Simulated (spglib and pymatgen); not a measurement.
Simulated powder pattern, Cu Kα1, λ = 1.54056 Å (kinematic, ideal powder, no thermal factors, no anomalous dispersion; the 14 strongest lines at most, above 1 %, up to 2θ = 90°):

```
2θ (°)  I/Imax (%)
------  ----------
17.87           11
20.66          6.3
29.38          100
36.19           36
42.03           52
47.27          4.6
52.11           37
55.53          2.5
60.95           29
65.08          2.8
69.08           18
72.98           10
76.80          9.0
84.27           20
```

Task: Which structure gives this pattern?
(A) Rb2NaCrF6, Fm-3m (No. 225), a = b = c = 8.5919 Å, α = β = γ = 90.00°
(B) Rb2CrAgF6, Fm-3m (No. 225), a = b = c = 8.7782 Å, α = β = γ = 90.00°
(C) Rb2NaYF6, Fm-3m (No. 225), a = b = c = 9.0268 Å, α = β = γ = 90.00°

Result: A, Rb2NaCrF6, Fm-3m (No. 225), a = b = c = 8.5919 Å, α = β = γ = 90.00°

Other candidates: Rb2CrAgF6, DFT-relaxed, Materials Project mp-1110610; Rb2NaYF6, DFT-relaxed, Materials Project mp-13926.

The structure is the DFT-relaxed one (GGA, GGA+U or r2SCAN) of Materials Project entry mp-560936. By spglib and pymatgen, symprec 0.01 Å.
